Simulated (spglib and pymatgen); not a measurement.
Nb₃Si in P4₂/n

Space group P4₂/n, origin choice 1 (No. 86); a = 10.2604 Å, b = 10.2604 Å, c = 5.2239 Å, α = 90.00°, β = 90.00°, γ = 90.00°

```json
[
 {"atom": "Nb", "site": "8g", "symmetry": "1", "x": "0.0169", "y": "0.1459", "z": "0.7269"},
 {"atom": "Nb", "site": "8g", "symmetry": "1", "x": "0.2864", "y": "0.1893", "z": "0.0151"},
 {"atom": "Nb", "site": "8g", "symmetry": "1", "x": "0.5852", "y": "0.0977", "z": "0.0342"},
 {"atom": "Si", "site": "8g", "symmetry": "1", "x": "0.0285", "y": "0.2055", "z": "0.2201"}
]
```

Problem. List all atoms of the conventional cell.

Solution. 32 atoms, in fractional coordinates:

```
atom       x       y       z
----  ------  ------  ------
Nb    0.0169  0.1459  0.7269
Nb    0.1459  0.9831  0.2731
Nb    0.3541  0.5169  0.2269
Nb    0.4831  0.3541  0.7731
Nb    0.5169  0.6459  0.7731
Nb    0.6459  0.4831  0.2269
Nb    0.8541  0.0169  0.2731
Nb    0.9831  0.8541  0.7269
Nb    0.1893  0.7136  0.9849
Nb    0.2136  0.3107  0.4849
Nb    0.2864  0.1893  0.0151
Nb    0.3107  0.7864  0.5151
Nb    0.6893  0.2136  0.5151
Nb    0.7136  0.8107  0.0151
Nb    0.7864  0.6893  0.4849
Nb    0.8107  0.2864  0.9849
Nb    0.0852  0.5977  0.4658
Nb    0.0977  0.4148  0.9658
Nb    0.4023  0.0852  0.5342
Nb    0.4148  0.9023  0.0342
Nb    0.5852  0.0977  0.0342
Nb    0.5977  0.9148  0.5342
Nb    0.9023  0.5852  0.9658
Nb    0.9148  0.4023  0.4658
Si    0.0285  0.2055  0.2201
Si    0.2055  0.9715  0.7799
Si    0.2945  0.5285  0.7201
Si    0.4715  0.2945  0.2799
Si    0.5285  0.7055  0.2799
Si    0.7055  0.4715  0.7201
Si    0.7945  0.0285  0.7799
Si    0.9715  0.7945  0.2201
```

Coordinates from mp-17848 of the Materials Project (computed, not measured). Analysis: spglib and pymatgen, 0.01 Å.
